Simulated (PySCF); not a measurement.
Gas-phase reaction: AlH3 + Cl = AlH2Cl + H

Energies from PySCF (xtb for GFN2), thermal terms from the rigid-rotor harmonic-oscillator model, ideal gas at 1 bar. † marks an energy on the PBE0/def2-TZVP geometry and frequencies; other levels use their own. CCSD(T) freezes the core. 6-31G* has spherical d functions here. Open shells (unrestricted): Cl (multiplicity 2), H (multiplicity 2); the rest are closed-shell singlets. GFN2 has no spin-polarisation term. Spin-orbit splitting is ignored; it lowers the true energy and changes the entropy of Cl. B3LYP is the form with VWN-RPA correlation. AlH3, AlH2Cl: computed as isolated molecules; such fragments, hydroxides, amides, oligomers or adducts are transient or little studied in the gas. CCSD(T) isn't extrapolated to the basis-set limit.

```tsv
level	ΔH°(298 K), kJ
B3LYP/6-31G*	?
CCSD(T)/def2-SVP†	-133
CCSD(T)/def2-TZVPP†	-142
GFN2-xTB	-98
HF/6-31G*	?
HF/def2-TZVP†	-124
PBE/def2-TZVP†	?
PBE0/def2-QZVP†	-159
r2SCAN/def2-TZVP†	?
ωB97M-V/def2-TZVP†	-155
```

Q: Some entries are withheld; supply them.

A: 
- B3LYP/6-31G*, ΔH°(298 K), kJ: -126
- HF/6-31G*, ΔH°(298 K), kJ: -118
- PBE/def2-TZVP†, ΔH°(298 K), kJ: -164
- r2SCAN/def2-TZVP†, ΔH°(298 K), kJ: -162
